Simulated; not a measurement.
Worked example: self-consistent single point of BeO (P6_3mc, 4 atoms in the cell) in the unnamed code.

Level of theory: PBE, PAW files (plane waves; the unnamed code).

```
CELL_PARAMETERS angstrom
      2.72095     0.00000     0.00000
     -1.36048     2.35642     0.00000
      0.00000     0.00000     4.41934
ATOMIC_POSITIONS crystal
  Be 0.33333 0.66667 0.00016
  Be 0.66667 0.33333 0.50016
  O  0.33333 0.66667 0.37734
  O  0.66667 0.33333 0.87734
```

Reference input (self-consistent single point, DFT, PBE, plane waves, PAW files): basis.ecutwfc = 420 eV; kpoints.mp_grid.grid = 7 7 4; hamiltonian.xc = pbe; hamiltonian.pseudopotentials = {kind: paw} (the program's default PAW files); scf.occupations.method = fixed. This run's input differs from it in these lines:

Input for the unnamed code:
```diff
@@ -12,3 +12,3 @@
 basis:
-  ecutwfc: 420.0
+  ecutwfc: 380.0
 kpoints:
```

Output (repeated stretches shortened):

```
SCF iter   1: F=—  HF=-1327.350238 eV  |F-HF|=—  |Δ(HF+E_count)|=         —  Δρ=1.22e-1  dr2=3.84e0  ethr=3.10e-3  ⟨swp⟩=5.5  Hψ=1622  notcnv=0  defer=46
all-band conjugate gradients solve this SCF's bands
preconditioner: auto → none
SCF iter   2: F=—  HF=-1326.478169 eV  |F-HF|=—  |Δ(HF+E_count)|=   8.72e-1  Δρ=6.35e-2  dr2=5.18e-1  ethr=3.10e-3  ⟨swp⟩=2.1  Hψ=769  notcnv=0  defer=10
SCF iter   3: F=—  HF=-1326.367115 eV  |F-HF|=—  |Δ(HF+E_count)|=   1.11e-1  Δρ=1.97e-2  dr2=6.82e-2  ethr=3.10e-3  ⟨swp⟩=2.2  Hψ=510  notcnv=0  defer=48
SCF iter   4: F=—  HF=-1326.381725 eV  |F-HF|=—  |Δ(HF+E_count)|=   1.46e-2  Δρ=2.35e-3  dr2=1.18e-3  ethr=4.26e-4  ⟨swp⟩=2.0  Hψ=360  notcnv=0  defer=47
SCF iter   5: F=—  HF=-1326.382450 eV  |F-HF|=—  |Δ(HF+E_count)|=   7.25e-4  Δρ=2.75e-4  dr2=9.72e-6  ethr=7.37e-6  ⟨swp⟩=2.4  Hψ=498  notcnv=0  defer=48
SCF iter   6: F=—  HF=-1326.382685 eV  |F-HF|=—  |Δ(HF+E_count)|=   2.35e-4  Δρ=1.11e-5  dr2=1.14e-8  ethr=6.25e-10  ⟨swp⟩=5.1  Hψ=1727  notcnv=0
SCF iter   7: F=-1326.382685 eV  HF=-1326.382685 eV  |F-HF|=6.80e-10  |Δ(HF+E_count)|=   1.77e-8  Δρ=2.12e-6  dr2=3.30e-10  ethr=7.12e-11  ⟨swp⟩=1.0  Hψ=922  notcnv=0
SCF 1 converged in 7 iterations: F = -1326.382685 eV  dr2 = 3.30e-10
Free energy (F): -1326.382685 eV
Internal energy: -1326.382685 eV  (E = F + TS)
E sigma→0 (E₀):  -1326.382685 eV
Fermi energy:    5.595768 eV
--- Forces (eV/Å), atoms counted from 1 ---
  atom   1  Be     0.00000000    -0.00000000    -0.02511845
  atom   2  Be    -0.00000000     0.00000000    -0.02511845
  atom   3  O      0.00000000     0.00000000     0.02511878
  atom   4  O     -0.00000000    -0.00000000     0.02511878
--- Stress (GPa, compression-positive) ---
       -2.171683       0.000000      -0.000000
       -0.000000      -2.171683       0.000000
       -0.000000       0.000000      -2.007490
  P = ⅓ Tr σ = -2.1170 GPa (-21.170 kbar)
  The stress holds the Pulay correction. Without it, at fixed plane waves, as pw.x and ABINIT print it: P = -4.5250 GPa
```

The run converged in 7 iterations. Against the reference run the free energy goes up by 8.5 meV/atom, the pressure hardly changes (-2.11 to -2.12 GPa), the largest force stays at 0.025 eV/Å and the gap on the mesh moves little (7.362 to 7.356 eV).

The starting cell comes from a database of computed structures (which also holds hypothetical and non-ambient phases and stackings), without a prior relaxation at this level. Its lattice was rescaled by a random factor within 2.5 % of one. The unnamed code's pressure includes its estimate of the finite-basis (Pulay) stress. Without the estimate this run gives -4.53 GPa. The cutoff lies below the one recommended for these files.
